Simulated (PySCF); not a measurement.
Gas-phase reaction: trisilylamine + 6 NH = 3 H3SiNH2 + 2 N2

Method: PySCF energies plus ideal-gas RRHO corrections (1 bar). † marks an energy on the PBE0/def2-TZVP geometry and frequencies; other levels use their own. MP2 freezes the core. 6-31G* has spherical d functions here. Open shells (unrestricted): NH (multiplicity 3); the rest are closed-shell singlets. B3LYP is the form with VWN-RPA correlation. H3SiNH2: computed as isolated molecules; such fragments, hydroxides, amides, oligomers or adducts are transient or little studied in the gas. MP2 isn't extrapolated to the basis-set limit; its ΔH°(298 K) is -2212.3 kJ in def2-SVP and -2291.8 kJ in def2-TZVPP. The harmonic model lacks anharmonicity and excited electronic states, which grow with temperature; levels with a mode under 35 cm⁻¹ are left out. Internal rotation in trisilylamine, H3SiNH2 is treated as a harmonic vibration of one conformer, which makes the entropy rough.

ΔH° and ΔS° at 298 K: B3LYP/6-31G* -2094 kJ, -285 J/K; HF/def2-TZVP† -1278 kJ, -277 J/K; MP2/def2-SVP† -2212 kJ, -277 J/K; PBE/def2-TZVP† -2248 kJ, -277 J/K; LDA/def2-TZVP† -2568 kJ, -277 J/K; ωB97M-V/def2-TZVP† -2197 kJ, -277 J/K.

Problem. With the heat capacities included, give log10 K (1 bar) at 500, 800, 1600, 1800, 2500 K from B3LYP/6-31G*, HF/def2-TZVP†, MP2/def2-SVP†, PBE/def2-TZVP†, LDA/def2-TZVP†, ωB97M-V/def2-TZVP†.

Solution. 
| T (K) | B3LYP/6-31G* | HF/def2-TZVP† | MP2/def2-SVP† | PBE/def2-TZVP† | LDA/def2-TZVP† | ωB97M-V/def2-TZVP† |
|---|---|---|---|---|---|---|
| 500 | 203.6 | 118.7 | 216.4 | 220.1 | 253.5 | 214.7 |
| 800 | 121.1 | 68.2 | 129.3 | 131.6 | 152.5 | 128.3 |
| 1600 | 52.2 | 26.0 | 56.5 | 57.7 | 68.1 | 56.0 |
| 1800 | 44.5 | 21.3 | 48.4 | 49.4 | 58.7 | 47.9 |
| 2500 | 27.4 | 10.8 | 30.3 | 31.0 | 37.7 | 30.0 |
